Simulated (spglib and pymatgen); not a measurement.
# Ce3Al: a form to analyse

The cell below is in an arbitrary setting: basis, origin, orientation and order of atoms are not standard.

```
Ce3Al
1.0
   -3.42152    11.16778     6.78265
   -8.41716    10.38841     5.54583
    0.09982    -5.82438     3.26697
Al Ce
4 12
Direct
  0.70687   0.79837   0.63226
  0.88517   0.29837   0.30306
  0.37650   0.29837   0.31012
  0.21554   0.79837   0.62520
  0.15164   0.29837   0.83041
  0.34642   0.29837   0.77819
  0.61914   0.29837   0.75653
  0.44833   0.79837   0.59111
  0.44040   0.79837   0.10491
  0.97465   0.79837   0.62059
  0.97290   0.79837   0.17879
  0.24562   0.79837   0.15713
  0.87242   0.29837   0.80044
  0.61739   0.29837   0.31473
  0.71962   0.79837   0.13488
  0.14371   0.29837   0.34421
```

Task: What is the symmetry of this crystal? Give space group, standard cell and sites.

Result: Monoclinic, point group 2/m, Pearson symbol mP16; the primitive cell holds 16 atoms. Sites, in one of the equivalent choices of origin:

Space group P2₁/m (No. 11); a = 6.6788 Å, b = 5.2051 Å, c = 11.8567 Å, α = γ = 90.00°, β = 91.00°

```
atom  site  symmetry       x       y       z
----  ----  --------  ------  ------  ------
Ce      2e         m  0.4936  0.2500  0.3264
Ce      2e         m  0.2571  0.7500  0.3944
Ce      2e         m  0.7243  0.2500  0.0714
Ce      2e         m  0.0101  0.7500  0.1996
Ce      2e         m  0.2842  0.2500  0.0731
Ce      2e         m  0.2211  0.2500  0.5977
Al      2e         m  0.0038  0.2500  0.3391
Al      2e         m  0.5120  0.7500  0.1695
```

Coordinates from mp-570987 of the Materials Project (computed, not measured). By spglib and pymatgen, symprec 0.01 Å.
